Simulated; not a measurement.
Seven cases of atomisation energy of first-row species (electronic energies, kcal/mol); geometries: B3LYP-D3(BJ)/def2-TZVP. The cases were drawn at random from those of this class that have a high level and all functionals, leaving out states under which another spin lies or may lie. Left out are anions, K, Ca, elements past Kr, ionisation of Li, Na and Mg, pi-pi* triplets of linear molecules and other triplets made from a closed-shell parent. Runs that doubt their state, and full CI more than 15 mEh from coupled cluster, are set aside; a case stays where another high level and all functionals remain. AFQMC serves as high level only in triple zeta or larger, with a steady walk, a bar under 0.8 kcal/mol and agreement with other high levels or trials where they ran; where none ran, an unstable determinant or (outside 3d species) a high T1 diagnostic also bars it, so strongly correlated cases are thinned. No case was kept or dropped by the size of a functional's miss. High levels with a bar over 0.5 kcal/mol are left out too, and the seventh case lies inside the range of the six. Affinities count positive where energy is released, gaps as the second state minus the first. PBE0 is by the program in def2-TZVPD. High levels: P = CCSD(T)/CBS(cc-pVQZ,cc-pV5Z) + [CCSDT(Q) - CCSD(T)]/cc-pVDZ + core + X2C; Q = CCSD(T)/CBS(cc-pVQZ,cc-pV5Z) + [CCSDT(Q) - CCSD(T)]/cc-pVTZ + core + X2C; R = CCSD(T)/CBS(cc-pVTZ,cc-pVQZ) + [CCSDT(Q) - CCSD(T)]/cc-pVDZ + core + X2C; S = CCSD(T)/CBS(cc-pVTZ,cc-pVQZ) + [CCSDT(Q) - CCSD(T)]/cc-pVTZ + [CCSDTQ - CCSDT(Q)]/cc-pVDZ + core + X2C; T = CCSD(T)/CBS(cc-pVTZ,cc-pVQZ) + [CCSDT(Q) - CCSD(T)]/cc-pVTZ + core + X2C; U = CCSD(T)/CBS(def2-TZVPP,def2-QZVPP) + [CCSDT(Q) - CCSD(T)]/def2-QZVPP + [CCSDTQ - CCSDT(Q)]/def2-SVP. UHF or UKS for unpaired electrons; spin-orbit terms are left out. Correlated methods leave the cores frozen. Rows without X2C or -DK are non-relativistic. CBS(X,Y): correlation extrapolated as X^-3, Hartree-Fock from the larger set (Q,5: extrapolated as (X+1)exp(-9√X)). A bracket is a step between two methods taken in the basis named. The functionals are non-relativistic, so their misses hold any scalar relativity. '+ core + X2C': CCSD(T) terms for core correlation (cc-pwCVTZ) and scalar relativity (cc-pVTZ-DK). Where a partner has so few electrons that a lower coupled-cluster level is exact, that level stands in. The restricted determinant of C2N2 (N#CC#N, singlet) is unstable towards broken spin symmetry in at least one set run. The UHF reference of H5BN ([BH3-][NH2+], doublet) is spin-contaminated (<S^2> up to 0.04 over the pure value in the sets run).

| case | PBE0 | level | high level |
|---|---|---|---|
| BNH5 (SMILES [BH3-][NH2+], doublet) | 511.5 | T | 507.2 |
| CH3Li (SMILES [Li][CH3]) | 352.0 | U | 356.2 |
| C4H6 (SMILES CC#CC) | 1009.0 | R | 1005.5 |
| C2H2F2 (1,1-difluoroethene, SMILES C=C(F)F) | 589.4 | P | 586.7 |
| N2H3 (SMILES [NH]N, doublet) | 352.1 | P | 349.0 |
| C2N2 (SMILES N#CC#N) | 505.1 | Q | 501.5 |
| BNH3 (SMILES B[NH], doublet) | 383.4 | S | withheld |

Question: Fit a straight line from PBE0 to the high level over the first six rows by least squares, predict the seventh, and compare with the calculation.

Answer: Means: PBE0 553.18, high level 551.02. Sxx = 294039, Sxy = 292477, slope 0.9947, intercept +0.77 kcal/mol; residual standard deviation 3.2 kcal/mol. Seventh row: 0.9947·(383.4) +0.77 = 382.1 kcal/mol. The calculation gave 379.3 kcal/mol: the line differs from it by +2.8, PBE0 itself by +4.1.
